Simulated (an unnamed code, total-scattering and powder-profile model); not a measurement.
# MnAg2Br2Cl2: reading the sample from its peak shapes and positions

Space group I4/mmm (no. 139), a = 5.3323 Å, c = 12.2160 Å.

```csv
site,atom,x,y,z
4e,Ag,1/2,1/2,0.1103
4c,Br,1/2,0,0
2a,Mn,0,0,0
4e,Cl,1/2,1/2,0.3080
```

A made-up structure: cell and coordinates come from a PBEsol relaxation of a made-up starting structure.

Simulated profile: kinematic lines, pseudo-Voigt shape with a Gaussian part from the instrument and a Lorentzian part 0.9λ/(D cos θ) + 4ε tan θ from the sample; no absorption or asymmetry.

Set-up: Cu Kα1+Kα2 X-rays, λ = 1.5406 Å (Kα1); 5° to 75° in steps of 0.013°; instrument width H² = U tan²θ + V tan θ + W with U = 0.0169, V = -0.00689, W = 0.00666 deg²; strongest peak 100000 counts, Poisson noise, background 0.5 % of it at low angle.

Reference scan (large, strain-free, randomly oriented crystallites), peaks as picked:

```tsv
2θ (°)	height	FWHM (°)
14.500	86.1	0.090
18.148	34.4	0.096
23.585	39.8	0.109
27.545	13.6	0.113
27.788	19.5	0.119
33.588	100.0	0.131
36.752	24.2	0.140
37.881	48.7	0.095
37.974	24.9	0.026
38.431	8.2	0.094
40.583	46.2	0.088
40.686	23.2	0.033
43.966	6.6	0.087
44.079	3.3	0.046
44.460	1.5	0.085
48.233	28.6	0.086
48.359	14.4	0.053
50.632	8.3	0.086
50.767	4.1	0.058
50.932	6.5	0.079
51.068	3.2	0.057
51.945	1.5	0.087
53.664	32.0	0.089
53.809	16.0	0.063
```

Second sample, same set-up:

```tsv
2θ (°)	height	FWHM (°)
14.400	87.4	0.090
18.048	35.1	0.096
23.485	40.8	0.108
27.443	13.9	0.112
27.688	19.6	0.119
33.488	100.0	0.131
36.652	24.9	0.102
37.782	49.0	0.095
37.873	25.3	0.024
38.331	8.3	0.093
40.484	45.9	0.090
40.586	23.1	0.035
43.867	6.8	0.087
43.981	3.3	0.045
44.363	1.5	0.086
48.133	29.2	0.087
48.259	14.3	0.053
50.532	8.3	0.086
50.666	4.1	0.058
50.832	6.5	0.081
50.968	3.2	0.056
51.844	1.5	0.087
53.564	32.6	0.089
53.708	16.2	0.063
```

Picked widths are read at half the prominence, so those of peaks with close neighbours or at the end of the range are artefacts.

With this source every line has a Kα2 partner of half the height 0.285° tan θ higher; where the pair is resolved both are picked and the widths read narrow. Widths of the Kα1 components of isolated lines, as a doublet fit would give them without noise (reference, second sample): 002 0.078° and 0.078°, 101 0.077° and 0.077°, 110 0.077° and 0.077°, 103 0.077° and 0.077°, 200 0.078° and 0.078°, 202 0.079° and 0.079°, 114 0.079° and 0.079°, 211 0.079° and 0.079°, 105 0.080° and 0.080°, 213 0.081° and 0.081°, 220 0.083° and 0.083°, 215 0.087° and 0.087°.

Q: Name the cause of the difference and estimate its size.

Widths and heights agree; positions don't:

| hkl | 2θ ref (°) | shift (°) | shift / cos θ |
| --- | --- | --- | --- |
| 002 | 14.500 | -0.100 | -0.101 |
| 101 | 18.148 | -0.100 | -0.101 |
| 110 | 23.585 | -0.100 | -0.102 |
| 103 | 27.545 | -0.102 | -0.106 |
| 200 | 33.588 | -0.100 | -0.105 |
| 202 | 36.752 | -0.100 | -0.105 |
| 114 | 37.881 | -0.100 | -0.105 |
| 211 | 38.431 | -0.100 | -0.106 |
| 105 | 40.583 | -0.099 | -0.106 |
| 213 | 43.966 | -0.099 | -0.107 |
| 220 | 48.233 | -0.100 | -0.110 |
| 215 | 53.664 | -0.100 | -0.112 |
| 310 | 54.364 | -0.100 | -0.112 |
| 008 | 60.590 | -0.097 | -0.113 |
| 305 | 64.813 | -0.099 | -0.117 |
| 400 | 70.595 | -0.100 | -0.123 |
| 208 | 71.090 | -0.100 | -0.123 |

A zero error is the same at all angles, a displaced sample goes as −2s cos θ/R and a changed cell grows as tan θ.

The simulation used zero shift -0.1°.

Run time: 3.4 min on 4 threads of Arm Neoverse V1, shared host (unnamed code, cell relaxation, PBEsol, spin-polarised, MnAg2Br2Cl2, 7 atoms, k-mesh 8×8×8, cutoff 420 eV).

[Logs are printed without paths, hosts, clocks, repeated set-up lines and the standing remarks that a program may print on its own settings, such as how far it seeks lower states.]

[A formula made up here can match a known compound.]
